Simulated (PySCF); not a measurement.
Sb(F)(TeH)2 (FH₂SbTe₂), SMILES [F][Sb]([TeH])[TeH].

Geometry optimised at B3LYP-D3(BJ)/def2-SVP. The def2 effective core potentials stand for the cores of Sb, Te; spin–orbit coupling is left out.

Method: TDDFT-PBE0/def2-SVPD run with PySCF.

Vertical excitations. Isolated molecule, no solvent.

Computed lowest excited states:
| state | energy (eV) | λ (nm) | f | main pairs |
|---|---|---|---|---|
| S1 | 3.39 | 365 | 0.006 | HOMO→LUMO 79 %, HOMO→LUMO+1 13 % |
| S2 | 3.46 | 359 | 0.002 | HOMO→LUMO+1 73 %, HOMO−1→LUMO 15 % |
| S3 | 3.79 | 327 | 0.002 | HOMO−1→LUMO 67 %, HOMO→LUMO+1 11 % |
| S4 | 3.91 | 317 | 0.002 | HOMO−1→LUMO+1 77 %, HOMO−1→LUMO 14 % |
| S5 | 4.05 | 306 | 0.015 | HOMO→LUMO+2 82 % |
| S6 | 4.34 | 285 | 0.001 | HOMO−1→LUMO+2 82 %, HOMO−2→LUMO+1 13 % |
| S7 | 4.48 | 277 | 0.003 | HOMO→LUMO+3 95 % |
| S8 | 4.71 | 263 | 0.054 | HOMO−2→LUMO 47 %, HOMO−1→LUMO+3 38 % |
| S9 | 4.79 | 259 | 0.046 | HOMO−2→LUMO+1 38 %, HOMO−2→LUMO+2 26 %, HOMO−3→LUMO 11 %, HOMO−2→LUMO 8 % |
| S10 | 4.88 | 254 | 0.083 | HOMO−1→LUMO+3 39 %, HOMO−2→LUMO 19 %, HOMO−2→LUMO+2 11 %, HOMO−3→LUMO+1 10 % |
| T1 | 2.98 | 416 | 0 | HOMO→LUMO 43 %, HOMO→LUMO+1 40 %, HOMO−1→LUMO+1 11 % |
| T2 | 3.09 | 402 | 0 | HOMO→LUMO+1 31 %, HOMO−1→LUMO 29 %, HOMO→LUMO 29 %, HOMO−1→LUMO+1 8 % |
| T3 | 3.45 | 359 | 0 | HOMO−1→LUMO 29 %, HOMO−2→LUMO 22 %, HOMO−1→LUMO+1 15 %, HOMO→LUMO 12 % |
| T4 | 3.64 | 341 | 0 | HOMO→LUMO+2 65 %, HOMO−2→LUMO 13 %, HOMO−2→LUMO+1 11 % |
Triplets are in the Tamm–Dancoff approximation, which puts them higher than full response would, so one can lie above its singlet here.
